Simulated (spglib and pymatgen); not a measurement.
**TbCrTeO₆ structure problem**

```
TbCrTeO6
1.0
    5.19660     0.00000     0.00000
   -2.59830     4.50039     0.00000
    0.00000     0.00000     9.84851
Tb Cr Te O
2 2 2 12
Direct
  0.00000   0.00000   0.50000
  0.00000   0.00000   0.00000
  0.33333   0.66667   0.25000
  0.66667   0.33333   0.75000
  0.33333   0.66667   0.75000
  0.66667   0.33333   0.25000
  0.64390   0.63386   0.36021
  0.35610   0.36614   0.63979
  0.36614   0.01004   0.36021
  0.63386   0.98996   0.63979
  0.98996   0.35610   0.36021
  0.01004   0.64390   0.63979
  0.36614   0.35610   0.13979
  0.63386   0.64390   0.86021
  0.98996   0.63386   0.13979
  0.01004   0.36614   0.86021
  0.64390   0.01004   0.13979
  0.35610   0.98996   0.86021
```

### Question
Give the reciprocal lattice vectors (with 2π) and the volume of the Brillouin zone.

### Answer
rows in 1/Å:
```
1.2091  0.6981  0.0000
0.0000  1.3961  0.0000
0.0000  0.0000  0.6380
```

Zone volume 1.077 Å⁻³.

### Question
How many irreducible k-points remain of a Γ-centred 7×7×4 mesh, with time reversal?

### Answer
28 of 196.

The structure is the DFT-relaxed one (GGA, GGA+U or r2SCAN) of Materials Project entry mp-1105332. Analysis: spglib and pymatgen, 0.01 Å.
